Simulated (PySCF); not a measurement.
Gas-phase reaction: N₂H₂ + 2 N + i-Si₄H₁₀ = 4 H₂SiNH

Energies from PySCF, thermal terms from the rigid-rotor harmonic-oscillator model, ideal gas at 1 bar. † marks an energy on the PBE0/def2-TZVP geometry and frequencies; other levels use their own. MP2 freezes the core. 6-31G* has spherical d functions here. Open shells (unrestricted): N (multiplicity 4); the rest are closed-shell singlets. B3LYP is the form with VWN-RPA correlation. H₂SiNH: computed as isolated molecules; such fragments, hydroxides, amides, oligomers or adducts are transient or little studied in the gas. MP2 isn't extrapolated to the basis-set limit; its ΔH°(298 K) is -506.7 kJ in def2-SVP and -656.0 kJ in def2-TZVPP. The harmonic model lacks anharmonicity and excited electronic states, which grow with temperature; levels with a mode under 35 cm⁻¹ are left out. Internal rotation in i-Si₄H₁₀ is treated as a harmonic vibration of one conformer, which makes the entropy rough.

ΔH° and ΔS° at 298 K: B3LYP/def2-TZVP† -654 kJ, 49 J/K; HF/6-31G* 86 kJ, 49 J/K; HF/def2-TZVP† -36 kJ, 49 J/K; MP2/def2-SVP† -507 kJ, 49 J/K.

With the heat capacities included, give log10 K (1 bar) at 600, 1000, 1200, 1600, 1800 K from B3LYP/def2-TZVP†, HF/6-31G*, HF/def2-TZVP†, MP2/def2-SVP†.


```json
[
 {"T (K)": "600", "B3LYP/def2-TZVP†": "59.2", "HF/6-31G*": "-5.2", "HF/def2-TZVP†": "5.4", "MP2/def2-SVP†": "46.4"},
 {"T (K)": "1000", "B3LYP/def2-TZVP†": "36.0", "HF/6-31G*": "-2.6", "HF/def2-TZVP†": "3.7", "MP2/def2-SVP†": "28.3"},
 {"T (K)": "1200", "B3LYP/def2-TZVP†": "30.2", "HF/6-31G*": "-2.0", "HF/def2-TZVP†": "3.3", "MP2/def2-SVP†": "23.8"},
 {"T (K)": "1600", "B3LYP/def2-TZVP†": "22.7", "HF/6-31G*": "-1.4", "HF/def2-TZVP†": "2.5", "MP2/def2-SVP†": "17.9"},
 {"T (K)": "1800", "B3LYP/def2-TZVP†": "20.2", "HF/6-31G*": "-1.2", "HF/def2-TZVP†": "2.3", "MP2/def2-SVP†": "15.9"}
]
```
